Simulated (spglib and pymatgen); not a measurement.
A powder of Nd$_{2}$P$_{7}$Rh$_{12}$ is trigonal.

Simulated powder pattern, Mo Kα, λ = 0.71073 Å (kinematic, ideal powder, no thermal factors, no anomalous dispersion; the 18 strongest lines at most, above 1 %, up to 2θ = 45°):

| 2θ (°) | I/Imax (%) |
|---|---|
| 13.04 | 13 |
| 16.74 | 100 |
| 17.10 | 7.7 |
| 18.15 | 5.7 |
| 19.77 | 5.5 |
| 20.69 | 8.9 |
| 21.01 | 17 |
| 21.56 | 9.5 |
| 22.69 | 19 |
| 24.80 | 6.2 |
| 26.96 | 5.5 |
| 28.33 | 8.7 |
| 29.00 | 4.4 |
| 30.28 | 5.4 |
| 31.11 | 13 |
| 32.89 | 5.2 |
| 34.44 | 12 |
| 36.59 | 8.0 |

Q: What lattice and cell parameters give these lines?

A: Centring P, a = 9.561 Å, b = 9.561 Å, c = 3.899 Å, α = 90.00°, β = 90.00°, γ = 120.00°. Lines: 13.04° (1 2 -3 0)+(2 1 -3 0), 16.74° (1 2 -3 1)+(3 -1 -2 1), 17.10° (2 2 -4 0), 18.15° (0 3 -3 1)+(3 0 -3 1), 19.77° (4 0 -4 0), 20.69° (4 -3 -1 1)+(3 1 -4 1), 21.01° (0002), 21.56° (2 3 -5 0)+(3 2 -5 0), 22.69° (4 1 -5 0)+(1 4 -5 0), 24.80° (3 -1 -2 2)+(1 2 -3 2), 26.96° (5 0 -5 1)+(0 5 -5 1), 28.33° (6 -2 -4 1)+(2 4 -6 1), 29.00° (0 4 -4 2)+(4 0 -4 2), 30.28° (2 3 -5 2)+(5 -2 -3 2), 31.11° (4 1 -5 2)+(5 -4 -1 2), 32.89° (7 -5 -2 1)+(5 2 -7 1), 34.44° (3 -1 -2 3)+(1 2 -3 3), 36.59° (3 5 -8 1)+(8 -3 -5 1). The structure behind the pattern has space group P-3 (No. 147); the lines alone need not fix it.

The structure is the DFT-relaxed one (GGA, GGA+U or r2SCAN) of Materials Project entry mp-1220487. (spglib and pymatgen; tolerance 0.01 Å.)
